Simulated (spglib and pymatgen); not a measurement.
An unreduced description of a crystal follows.

```yaml
crystal:
  lattice:
    - [6.95877, -4.01764, 3.89407]
    - [6.95877, 4.01764, 1.94704]
    - [0.00000, 16.07058, 1.94704]
  atoms:
    - { symbol: La, position: [0.08104, 0.91752, 0.46065] }
    - { symbol: La, position: [0.20590, 0.91789, 0.21056] }
    - { symbol: La, position: [0.83095, 0.79265, 0.08570] }
    - { symbol: La, position: [0.21379, 0.65991, 0.90198] }
    - { symbol: La, position: [0.96370, 0.53504, 0.52703] }
    - { symbol: La, position: [0.83884, 0.53467, 0.77712] }
    - { symbol: Pt, position: [0.24194, 0.50630, 0.43568] }
    - { symbol: Pt, position: [0.52237, 0.72628, 0.49384] }
    - { symbol: Pt, position: [0.90564, 0.67931, 0.93527] }
    - { symbol: Pt, position: [0.74153, 0.67123, 0.27157] }
    - { symbol: Pt, position: [0.13910, 0.77325, 0.05241] }
    - { symbol: Pt, position: [0.80280, 0.94626, 0.55200] }
    - { symbol: Pt, position: [0.52237, 0.72628, 0.99384] }
    - { symbol: Pt, position: [0.30321, 0.78133, 0.71611] }
```

Task: Find the space group, the conventional cell and the occupied Wyckoff positions.

Result: Trigonal, point group -3, Pearson symbol hR14; the primitive cell holds 14 atoms. Sites, in one of the equivalent choices of origin:

Space group R-3, hexagonal axes (No. 148); a = b = 13.9175 Å, c = 5.8411 Å, α = β = 90.00°, γ = 120.00°

```json
[
 {"atom": "La", "site": "18f", "symmetry": "1", "x": "0.1666", "y": "0.2083", "z": "0.2415"},
 {"atom": "Pt", "site": "3a", "symmetry": "-3.", "x": "0.0000", "y": "0.0000", "z": "0.0000"},
 {"atom": "Pt", "site": "3b", "symmetry": "-3.", "x": "0.0000", "y": "0.0000", "z": "0.5000"},
 {"atom": "Pt", "site": "18f", "symmetry": "1", "x": "0.2789", "y": "0.0574", "z": "0.2797"}
]
```

The structure is the DFT-relaxed one (GGA, GGA+U or r2SCAN) of Materials Project entry mp-1104856. Analysis: spglib and pymatgen, 0.01 Å.
